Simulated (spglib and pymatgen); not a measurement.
EuAg structure problem

```yaml
crystal:
  lattice:
    - [8.00000, 0.00000, 0.00000]
    - [0.00000, 4.71201, 0.00000]
    - [0.00000, 0.00000, 6.15543]
  atoms:
    - { symbol: Eu, position: [0.32030, 0.75000, 0.86748] }
    - { symbol: Eu, position: [0.67970, 0.25000, 0.13252] }
    - { symbol: Eu, position: [0.17970, 0.25000, 0.36748] }
    - { symbol: Eu, position: [0.82030, 0.75000, 0.63252] }
    - { symbol: Ag, position: [0.53571, 0.25000, 0.62648] }
    - { symbol: Ag, position: [0.46429, 0.75000, 0.37352] }
    - { symbol: Ag, position: [0.96429, 0.75000, 0.12648] }
    - { symbol: Ag, position: [0.03571, 0.25000, 0.87352] }
```

Q: Give the reciprocal lattice vectors (with 2π) and the volume of the Brillouin zone.

A: rows in 1/Å:
```
0.7854  0.0000  0.0000
0.0000  1.3334  0.0000
0.0000  0.0000  1.0208
```

Zone volume 1.069 Å⁻³.

Q: How many irreducible k-points remain of a Γ-centred 6×9×7 mesh, with time reversal?

A: 80 of 378.

Structure: Materials Project mp-665747, relaxed with DFT. By spglib and pymatgen, symprec 0.01 Å.
